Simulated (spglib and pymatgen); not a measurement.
Space group Fd-3m, origin choice 1 (No. 227); a = b = c = 10.221 Å, α = β = γ = 90.00°

```tsv
atom	site	symmetry	x	y	z
Tb	16c	.-3m	0.1250	0.1250	0.1250
Pt	16d	.-3m	0.6250	0.6250	0.6250
O	48f	2.mm	0.0000	0.0000	0.2852
O	8a	-43m	0.0000	0.0000	0.0000
```

Problem. Do the factor-group analysis of the Γ-point phonons.

Solution. Point group m-3m, 22 atoms in the primitive cell, 66 modes. Γ = A1g + Eg + 2T1g + 4T2g + 3A2u + 3Eu + 8T1u + 4T2u. Acoustic: T1u. IR active: 7T1u. Raman active: A1g + Eg + 4T2g. Silent: 2T1g + 3A2u + 3Eu + 4T2u. (Labels as in phonopy's character tables, standard setting.)

Coordinates from mp-754768 of the Materials Project (computed, not measured). Analysis: spglib and pymatgen, 0.01 Å.
